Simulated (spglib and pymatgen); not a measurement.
Simulated powder pattern, Fe Kα, λ = 1.93735 Å (kinematic, ideal powder, no thermal factors, no anomalous dispersion; the 14 strongest lines at most, above 1 %, up to 2θ = 90°):

| 2θ (°) | I/Imax (%) |
|---|---|
| 26.25 | 20 |
| 37.02 | 91 |
| 37.89 | 100 |
| 45.21 | 5.9 |
| 46.68 | 3.3 |
| 54.01 | 38 |
| 60.42 | 29 |
| 66.15 | 10 |
| 67.87 | 39 |
| 68.44 | 25 |
| 78.84 | 5.5 |
| 80.98 | 14 |
| 83.75 | 12 |
| 85.87 | 8.8 |

Question: Which structure gives this pattern?
A. Tm2TeO2, P-3m1 (No. 164), a = b = 3.8311 Å, c = 7.0864 Å, α = β = 90.00°, γ = 120.00°
B. TmBiO3, R3c, hexagonal axes (No. 161), a = b = 5.9671 Å, c = 15.1208 Å, α = β = 90.00°, γ = 120.00°
C. TmBiTe3, R3m, hexagonal axes (No. 160), a = b = 4.3843 Å, c = 32.0251 Å, α = β = 90.00°, γ = 120.00°
D. Ti3(BiO3)4, Aea2 (No. 41), a = 33.5080 Å, b = 5.5156 Å, c = 5.4283 Å, α = β = γ = 90.00°

Answer: B, TmBiO3, R3c, hexagonal axes (No. 161), a = b = 5.9671 Å, c = 15.1208 Å, α = β = 90.00°, γ = 120.00°

Other candidates: Tm2TeO2, DFT-relaxed, Materials Project mp-754827; TmBiTe3, DFT-relaxed, Materials Project mp-1216578; Ti3(BiO3)4, DFT-relaxed, Materials Project mp-622198.

Coordinates from mp-754323 of the Materials Project (computed, not measured). (spglib and pymatgen; tolerance 0.01 Å.)
